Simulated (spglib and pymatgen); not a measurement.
ZnAg₃ structure problem

Data:

```
CELL_PARAMETERS angstrom
      4.04131     0.00000     0.00000
      0.00000     4.04131     0.00000
      0.00000     0.00000     4.04131
ATOMIC_POSITIONS crystal
  Zn 0.00000 0.00000 0.00000
  Ag 0.00000 0.50000 0.50000
  Ag 0.50000 0.00000 0.50000
  Ag 0.50000 0.50000 0.00000
```

Determine the space group and list the independent atoms.

Cubic, point group m-3m, Pearson symbol cP4, Cu3Au type structure; the primitive cell holds 4 atoms. Sites, in one of the equivalent choices of origin:

Space group Pm-3m (No. 221); a = 4.041 Å, b = 4.041 Å, c = 4.041 Å, α = 90.00°, β = 90.00°, γ = 90.00°

```json
[
 {"atom": "Zn", "site": "1a", "symmetry": "m-3m", "x": "0.0000", "y": "0.0000", "z": "0.0000"},
 {"atom": "Ag", "site": "3c", "symmetry": "4/mm.m", "x": "0.0000", "y": "0.5000", "z": "0.5000"}
]
```

Structure: Materials Project mp-864794, relaxed with DFT. Analysis: spglib and pymatgen, 0.01 Å.
